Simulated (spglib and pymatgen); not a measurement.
## SmCdAu in P-62m

Space group P-62m (No. 189); a = b = 7.743 Å, c = 4.074 Å, α = β = 90.00°, γ = 120.00°

| atom | site | symmetry | x | y | z |
|---|---|---|---|---|---|
| Sm | 3f | m2m | 0.0000 | 0.5924 | 0.0000 |
| Cd | 3g | m2m | 0.7457 | 0.7457 | 0.5000 |
| Au | 2d | -6.. | 0.3333 | 0.6667 | 0.5000 |
| Au | 1a | -62m | 0.0000 | 0.0000 | 0.0000 |

All Au atoms are moved by 0.15 Å along [111], the rest is kept.

Task: Give the symmetry of the changed crystal and its independent sites.

Result: Monoclinic, point group m (order 2, from 12), Pearson symbol mS18. Sites in one of the equivalent settings:

Space group Cm (No. 8); a = 7.7430 Å, b = 13.4113 Å, c = 4.0737 Å, α = 90.00°, β = 90.00°, γ = 90.00°

```json
[
 {"atom": "Sm", "site": "4b", "symmetry": "1", "x": "0.2962", "y": "0.2962", "z": "0.0000"},
 {"atom": "Sm", "site": "2a", "symmetry": "m", "x": "0.4076", "y": "0.0000", "z": "0.0000"},
 {"atom": "Cd", "site": "4b", "symmetry": "1", "x": "0.1272", "y": "0.1272", "z": "0.5000"},
 {"atom": "Cd", "site": "2a", "symmetry": "m", "x": "0.2457", "y": "0.5000", "z": "0.5000"},
 {"atom": "Au", "site": "4b", "symmetry": "1", "x": "0.5171", "y": "0.1667", "z": "0.5171"},
 {"atom": "Au", "site": "2a", "symmetry": "m", "x": "0.0171", "y": "0.0000", "z": "0.0171"}
]
```

Coordinates from mp-1206315 of the Materials Project (computed, not measured). Worked out with spglib and pymatgen to 0.01 Å.
